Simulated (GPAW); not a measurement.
# Screening of a field by 1T-GeClBr monolayer

Wanted: the out-of-plane polarisability of 1T-GeClBr monolayer.

Program: GPAW 26.7.0. Level of theory: GPAW, PAW setups; layer in a repeated cell with vacuum, relaxation of atoms and in-plane cell, in the first sound run; inputs show where later runs differ. Results are calculated unless marked as measured.

## 1. Starting point

The cell holds 3 atoms: 1 Br, 1 Ge and 1 Cl. Cell: a = 3.164 Å, b = 3.164 Å, c = 16.684 Å, α = 90.0°, β = 90.0°, γ = 120.0°. Vacuum lies along c.

## 2. Relaxing the atoms

Forces are removed first; all later runs use this geometry.

The input, run.py:

```python
import json
import numpy as np
from ase import Atoms
from ase.filters import FrechetCellFilter
from ase.optimize import BFGS
from gpaw import GPAW, PW

slab = Atoms(
    ['Br', 'Ge', 'Cl'],
    positions=[
        [1.58182, 0.91326, 7.00000],
        [0.00000, 0.00000, 8.49445],
        [-0.00000, 1.82653, 9.68449]],
    cell=[[3.16364, 0.0, 0.0], [-1.58182, 2.73979, 0.0], [0.0, 0.0, 16.6845]],
    pbc=[True, True, True])

slab.calc = GPAW(mode=PW(600), xc='PBE', kpts={'size': (12, 12, 1), 'gamma': True},
                 occupations={'name': 'fermi-dirac', 'width': 0.05}, nbands='200%',
                 convergence={'density': 1e-05}, maxiter=200,
                 symmetry={'tolerance': 1e-3}, txt='slab.txt')
result = {}
# The in-plane cell is free; stress needs a cell that repeats along all three vectors
path = []
opt = BFGS(FrechetCellFilter(slab, mask=[1, 1, 0, 0, 0, 1]), maxstep=0.2)
opt.attach(lambda: path.append((slab.get_potential_energy(), slab.positions.tolist(), slab.get_forces().tolist())))
result['relaxed'] = bool(opt.run(fmax=0.02, steps=45))
result['path'] = path
result['cell'] = slab.cell.tolist()
print('in-plane lattice', slab.cell.cellpar().round(4)[[0, 1, 5]])
energy = slab.get_potential_energy()
fermi = slab.calc.get_fermi_level()
v = slab.calc.get_electrostatic_potential().mean((0, 1)) - fermi
n = slab.calc.get_pseudo_density().mean((0, 1))
L = slab.cell[2, 2]
z = np.arange(len(v)) * L / len(v)
low, high = slab.positions[:, 2].min(), slab.positions[:, 2].max()
below, above = np.interp([low - 4.8, high + 4.8], z, v)
slopes = [np.interp(x, z, np.gradient(v, z)) for x in (low - 4.8, high + 4.8)]
eps = np.array([[slab.calc.get_eigenvalues(k, s) for k in range(len(slab.calc.get_ibz_k_points()))]
                for s in range(slab.calc.get_number_of_spins())]) - fermi
top, bottom = eps[eps < 0].max(), eps[eps > 0].min()
dipole = slab.get_dipole_moment()[2]
print(f'energy {energy:.4f} eV, Fermi level {fermi:.4f} eV, dipole {dipole:.5f} e A')
print(f'potential 4.8 A off the faces, from the Fermi level: lower {below:.4f} eV, upper {above:.4f} eV')
print(f'slope of the potential there: lower {slopes[0]:.5f}, upper {slopes[1]:.5f} eV/A')
print(f'nearest levels on the mesh: {top:.4f} and {bottom:.4f} eV')
print('magnetic moment', round(slab.get_magnetic_moment(), 3))
result.update(energy=energy, fermi=fermi, dipole=dipole, below=below, above=above, slopes=slopes, edges=[top, bottom],
              z=z.tolist(), v=v.tolist(), n=n.tolist(), positions=slab.positions.tolist(),
              forces=slab.get_forces(apply_constraint=False).tolist(), moments=slab.get_magnetic_moments().tolist())
json.dump(result, open('result.json', 'w'))
```

The run is started by

```bash
> OMP_NUM_THREADS=1 OPENBLAS_NUM_THREADS=1 python run.py
```

What it wrote:

```text
Step          Energy          fmax
BFGS:    0       -4.305524        8.067428
BFGS:    1       -6.903656        5.403432
BFGS:    2       -9.244214        2.215882
BFGS:    3       -9.746027        0.967398
BFGS:    4       -9.836307        0.450920
BFGS:    5       -9.853078        0.478483
BFGS:    6       -9.868974        0.518231
BFGS:    7       -9.899441        0.525394
BFGS:    8       -9.936577        0.490901
BFGS:    9       -9.965990        0.327014
BFGS:   10       -9.975265        0.227687
BFGS:   11       -9.976826        0.177447
BFGS:   12       -9.977905        0.098215
BFGS:   13       -9.978577        0.030019
BFGS:   14       -9.978877        0.009432
in-plane lattice [  3.9923   3.9923 120.    ]
energy -9.9789 eV, Fermi level -2.4910 eV, dipole -0.02921 e A
potential 4.8 A off the faces, from the Fermi level: lower 5.5523 eV, upper 5.6460 eV
slope of the potential there: lower -0.02347, upper -0.02325 eV/A
nearest levels on the mesh: -1.2349 and 1.3069 eV
magnetic moment 0.0
```

The job ended after 4.8 min (1 thread of Intel Xeon Platinum 8559C (Emerald Rapids), shared host; peak memory 0.45 GiB).

This step gave:

- dipole along the normal: -0.02921 e·Å
- levels nearest the Fermi level on the mesh: -1.235, 1.307 eV from the Fermi level

Table of electrostatic potential energy of an electron (without an applied field's), less the Fermi level, planar mean by z:

z (Å), electrostatic potential energy of an electron (without an applied field's), less the Fermi level, planar mean (eV) and a bar from the least value:
```
      0.0        5.6 ##############################
      0.5        5.6 ##############################
      1.0        5.6 ##############################
      1.5        5.6 ##############################
      2.0        5.6 ##############################
      2.5        5.5 ##############################
      3.0        5.5 ##############################
      3.5        5.5 ##############################
      4.0        5.5 ##############################
      4.5        5.5 ##############################
      5.0        5.4 #############################
      5.5        4.9 ############################
      6.0        2.5 ########################
      6.5       -5.9 ########
      7.0       -9.2 ##
      7.5       -2.0 ################
      8.0       -4.4 ###########
      8.5      -10.4 
      9.0       -3.8 ############
      9.5       -4.8 ###########
     10.0       -9.4 ##
     10.5        1.4 ######################
     11.0        4.9 #############################
     11.5        5.6 ##############################
     12.0        5.7 ##############################
     12.5        5.7 ##############################
     13.0        5.7 ##############################
     13.5        5.7 ##############################
     14.0        5.7 ##############################
     14.5        5.7 ##############################
     15.0        5.6 ##############################
     15.5        5.6 ##############################
     16.0        5.6 ##############################
     16.5        5.6 ##############################
```

The pseudo valence density, planar mean by z:

```
z (Å)  pseudo valence density, planar mean (e/Å³)
 0.00                                      4.9e-7
 0.52                                     -5.3e-7
 0.87                                     -5.7e-7
 1.39                                      7.4e-7
 1.74                                      9.5e-7
 2.26                                      4.5e-7
 2.61                                      2.8e-6
 3.13                                      1.9e-5
 3.65                                      9.4e-5
 4.00                                      2.8e-4
 4.52                                     0.00149
 4.87                                     0.00452
 5.39                                      0.0242
 5.74                                      0.0721
 6.26                                       0.249
 6.78                                       0.279
 7.13                                       0.320
 7.65                                       0.256
 7.99                                       0.234
 8.52                                      0.0185
 8.86                                       0.238
 9.39                                       0.352
 9.73                                       0.362
10.25                                       0.329
10.78                                       0.107
11.12                                      0.0342
11.64                                     0.00582
11.99                                     0.00182
12.51                                      3.2e-4
12.86                                      1.0e-4
13.38                                      1.9e-5
13.90                                      3.7e-6
14.25                                      1.4e-6
14.77                                           0
15.12                                           0
15.64                                      3.9e-7
15.99                                      4.1e-7
16.51                                     -4.6e-7
```

The relaxation lowered the energy of the cell by 5.67 eV (energies extrapolated to zero smearing; the optimiser's log prints free energies). The largest force left on a free atom is 0.0037 eV/Å.

## 3. The slab's potential

The work function is the vacuum plateau of the electrostatic potential less the Fermi level; a dipole layer lets the two faces have plateaus of their own.

This step: GPAW, PAW setups; slab in vacuum (GPAW 26.7.0).

The cell differs from the one that the last finished run ended in (c 16.684 → 17.076 Å).

Changes to run.py since step 2:

```diff
@@ -3,4 +3,2 @@
 from ase import Atoms
-from ase.filters import FrechetCellFilter
-from ase.optimize import BFGS
 from gpaw import GPAW, PW
@@ -10,21 +8,14 @@
     positions=[
-        [1.58182, 0.91326, 7.00000],
-        [0.00000, 0.00000, 8.49445],
-        [-0.00000, 1.82653, 9.68449]],
-    cell=[[3.16364, 0.0, 0.0], [-1.58182, 2.73979, 0.0], [0.0, 0.0, 16.6845]],
-    pbc=[True, True, True])
+        [1.99614, 1.15247, 7.00000],
+        [-0.00000, 0.00000, 8.64695],
+        [-0.00000, 2.30495, 10.07576]],
+    cell=[[3.99229, -0.0, 0.0], [-1.99614, 3.45742, 0.0], [0.0, 0.0, 17.0758]],
+    pbc=[True, True, False])
 
-slab.calc = GPAW(mode=PW(600), xc='PBE', kpts={'size': (12, 12, 1), 'gamma': True},
+slab.calc = GPAW(mode=PW(400), xc='PBE', kpts={'size': (12, 12, 1), 'gamma': True},
                  occupations={'name': 'fermi-dirac', 'width': 0.05}, nbands='200%',
                  convergence={'density': 1e-05}, maxiter=200,
+                 poissonsolver={'dipolelayer': 'xy'},
                  symmetry={'tolerance': 1e-3}, txt='slab.txt')
 result = {}
-# The in-plane cell is free; stress needs a cell that repeats along all three vectors
-path = []
-opt = BFGS(FrechetCellFilter(slab, mask=[1, 1, 0, 0, 0, 1]), maxstep=0.2)
-opt.attach(lambda: path.append((slab.get_potential_energy(), slab.positions.tolist(), slab.get_forces().tolist())))
-result['relaxed'] = bool(opt.run(fmax=0.02, steps=45))
-result['path'] = path
-result['cell'] = slab.cell.tolist()
-print('in-plane lattice', slab.cell.cellpar().round(4)[[0, 1, 5]])
 energy = slab.get_potential_energy()
```

What it wrote:

```text
energy -9.9439 eV, Fermi level -2.1977 eV, dipole -0.02119 e A
potential 4.8 A off the faces, from the Fermi level: lower 5.0933 eV, upper 5.3777 eV
slope of the potential there: lower -0.00015, upper 0.00011 eV/A
nearest levels on the mesh: -1.6010 and 0.9413 eV
magnetic moment 0.0
```

Elapsed: 10 s, on 1 thread; peak memory 0.21 GiB.

Numbers from this step:

```
dipole along the normal                    : -0.02119 e·Å
levels nearest the Fermi level on the mesh : -1.601, 0.9413 eV from the Fermi level
upper work function                        : 5.378 eV
lower work function                        : 5.093 eV
upper ionisation energy                    : 6.979 eV
```

Table of electrostatic potential energy of an electron (without an applied field's), less the Fermi level, planar mean by z:

```
z (Å)  electrostatic potential energy of an electron (without an applied field's), less the Fermi level, planar mean (eV)
  0.0                                                                                                                5.24
  0.5                                                                                                                5.09
  1.0                                                                                                                5.09
  1.5                                                                                                                5.09
  2.0                                                                                                                5.09
  2.5                                                                                                                5.09
  3.0                                                                                                                5.09
  3.5                                                                                                                5.09
  4.0                                                                                                                5.09
  4.5                                                                                                                5.08
  5.0                                                                                                                5.02
  5.5                                                                                                                4.74
  6.0                                                                                                                3.38
  6.5                                                                                                               -2.48
  7.0                                                                                                               -10.7
  7.5                                                                                                               -4.35
  8.0                                                                                                               -2.68
  8.5                                                                                                               -9.87
  9.0                                                                                                               -6.74
  9.5                                                                                                               -3.09
 10.0                                                                                                               -10.5
 10.5                                                                                                               -2.25
 11.0                                                                                                                3.86
 11.5                                                                                                                5.09
 12.0                                                                                                                5.32
 12.5                                                                                                                5.37
 13.0                                                                                                                5.38
 13.5                                                                                                                5.38
 14.0                                                                                                                5.38
 14.5                                                                                                                5.38
 15.0                                                                                                                5.38
 15.5                                                                                                                5.38
 16.0                                                                                                                5.38
 16.5                                                                                                                5.38
```

Pseudo valence density, planar mean against z:

z (Å), pseudo valence density, planar mean (e/Å³) and a bar from the least value:
```
     0.00      0.000 
     0.43      0.000 
     0.85      0.000 
     1.28      0.000 
     1.92      0.000 
     2.35      0.000 
     2.77      0.000 
     3.20      0.000 
     3.63      0.000 
     4.06      0.000 
     4.48      0.001 
     4.91      0.003 
     5.55      0.023 ##
     5.98      0.086 #######
     6.40      0.237 ####################
     6.83      0.286 ########################
     7.26      0.314 ##########################
     7.68      0.281 #######################
     8.11      0.241 ####################
     8.75      0.042 ####
     9.18      0.275 #######################
     9.61      0.361 ##############################
    10.03      0.335 ############################
    10.46      0.323 ###########################
    10.89      0.132 ###########
    11.31      0.033 ###
    11.95      0.004 
    12.38      0.001 
    12.81      0.000 
    13.23      0.000 
    13.66      0.000 
    14.09      0.000 
    14.51      0.000 
    14.94      0.000 
    15.58      0.000 
    16.01      0.000 
    16.44      0.000 
    16.86      0.000
```

The layer is gapped, so the Fermi level lies somewhere inside the gap, set by smearing and numerics, and these work functions are no property of the material; the band edges below the vacuum level are. The potential is flat to 1.5e-4 eV/Å where it is read, so the vacuum is wide enough.

## 4. In a field

A uniform field along the normal polarises the slab; the atoms stay fixed, so this is the electronic response alone.

Changes to run.py since step 3:

```diff
@@ -4,2 +4,3 @@
 from gpaw import GPAW, PW
+from gpaw.external import ConstantElectricField
 
@@ -18,2 +19,3 @@
                  poissonsolver={'dipolelayer': 'xy'},
+                 external=ConstantElectricField(-0.2, [0, 0, 1]),
                  symmetry={'tolerance': 1e-3}, txt='slab.txt')
```

What it wrote:

```text
energy -9.9551 eV, Fermi level -2.2729 eV, dipole -0.09059 e A
potential 4.8 A off the faces, from the Fermi level: lower 4.7117 eV, upper 5.8994 eV
slope of the potential there: lower -0.00014, upper 0.00012 eV/A
nearest levels on the mesh: -1.5125 and 1.0300 eV
magnetic moment 0.0
```

It took 26 s on 1 thread; peak memory 0.36 GiB.

This step gave:

- dipole along the normal: -0.09059 e·Å
- levels nearest the Fermi level on the mesh: -1.513, 1.030 eV from the Fermi level
- potential below the slab, the applied field's own ramp left out: 4.712 eV from the Fermi level
- potential above the slab, the applied field's own ramp left out: 5.899 eV from the Fermi level

Table of electrostatic potential energy of an electron (without an applied field's), less the Fermi level, planar mean by z:

z (Å), electrostatic potential energy of an electron (without an applied field's), less the Fermi level, planar mean (eV) and a bar from the least value:
```
      0.0        5.3 #############################
      0.5        4.7 ############################
      1.0        4.7 ############################
      1.5        4.7 ############################
      2.0        4.7 ############################
      2.5        4.7 ############################
      3.0        4.7 ############################
      3.5        4.7 ############################
      4.0        4.7 ############################
      4.5        4.7 ############################
      5.0        4.6 ############################
      5.5        4.4 ###########################
      6.0        3.0 #########################
      6.5       -2.8 ###############
      7.0      -10.9 
      7.5       -4.4 ###########
      8.0       -2.7 ###############
      8.5       -9.8 ##
      9.0       -6.6 ########
      9.5       -2.8 ##############
     10.0      -10.1 #
     10.5       -1.8 ################
     11.0        4.3 ###########################
     11.5        5.6 #############################
     12.0        5.8 ##############################
     12.5        5.9 ##############################
     13.0        5.9 ##############################
     13.5        5.9 ##############################
     14.0        5.9 ##############################
     14.5        5.9 ##############################
     15.0        5.9 ##############################
     15.5        5.9 ##############################
     16.0        5.9 ##############################
     16.5        5.9 ##############################
```

Force by atom:

```
atom  x (eV/Å)  y (eV/Å)  z (eV/Å)    size
 Br1    0.0000    0.0000    0.0297  0.0297
 Ge2    0.0000    0.0000   -0.0736  0.0736
 Cl3    0.0000    0.0000    0.0435  0.0435
```

The dipole is now -0.0906 e Å, against -0.021 in the run without a field.

(Part 1 of 2 ends here.)

[Logs are printed without paths, hosts, clocks, repeated set-up lines and the standing remarks that a program may print on its own settings, such as how far it seeks lower states.]

[Hosts, paths, dates, database ids (printed as entryN), source tags and the programs' standing remarks are cut or masked in the printed files.]
